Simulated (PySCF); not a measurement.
Gas-phase reaction: 3 BH2Cl → BCl + Cl2 + B2H6

Energies from PySCF, thermal terms from the rigid-rotor harmonic-oscillator model, ideal gas at 1 bar. † marks an energy on the PBE0/def2-TZVP geometry and frequencies; other levels use their own. MP2 freezes the core. 6-31G* has spherical d functions here. All species are closed-shell singlets. B3LYP is the form with VWN-RPA correlation. BH2Cl: computed as isolated molecules; such fragments, hydroxides, amides, oligomers or adducts are transient or little studied in the gas. MP2 isn't extrapolated to the basis-set limit.

```json
[
 {"level": "B3LYP/6-31G*", "ΔH°(298 K), kJ": "511"},
 {"level": "HF/def2-TZVP†", "ΔH°(298 K), kJ": "(withheld)"},
 {"level": "MP2/def2-TZVPP†", "ΔH°(298 K), kJ": "494"},
 {"level": "r2SCAN/def2-TZVP†", "ΔH°(298 K), kJ": "471"},
 {"level": "ωB97M-V/def2-TZVP†", "ΔH°(298 K), kJ": "(withheld)"},
 {"level": "ωB97X-V/def2-TZVP†", "ΔH°(298 K), kJ": "(withheld)"}
]
```

**Question.** What belongs in the gaps?

**Answer.** 
- HF/def2-TZVP†, ΔH°(298 K), kJ: 542
- ωB97M-V/def2-TZVP†, ΔH°(298 K), kJ: 461
- ωB97X-V/def2-TZVP†, ΔH°(298 K), kJ: 476
